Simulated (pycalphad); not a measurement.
Source of the numbers: pycalphad with the COST 507 light-alloy database (1999); pressure 1 atm. The data set is of 1999 and partly superseded. Phase fractions are per mole of atoms.

Task: Compare equilibrium and Scheil-Gulliver solidification of Al-76.33Zn (wt.%).

Result: Both start at the liquidus, 770 K. In full equilibrium the last liquid goes at 685 K (range 85 K), and at 650 K the alloy holds FCC_A1. With no diffusion in the solid (Scheil-Gulliver, steps of 2 K) the liquid lasts to an invariant point at 654 K (range 116 K), where the last 0.36 of it freezes; the solid then holds FCC_A1 0.74, HCP_ZN 0.26.

```tsv
last step ahead of the change, T (K)	liquid left there	liquid composition there (wt.%)	solids forming below it
770	1.00	76.3 Zn	FCC_A1
654	0.36	94.8 Zn	FCC_A1 + HCP_ZN
```
Solids once formed stay as they are in this model, so peritectic reactions do not proceed; the changes are located to one step.

FCC_A1 is fcc; HCP_ZN is hcp (Zn).
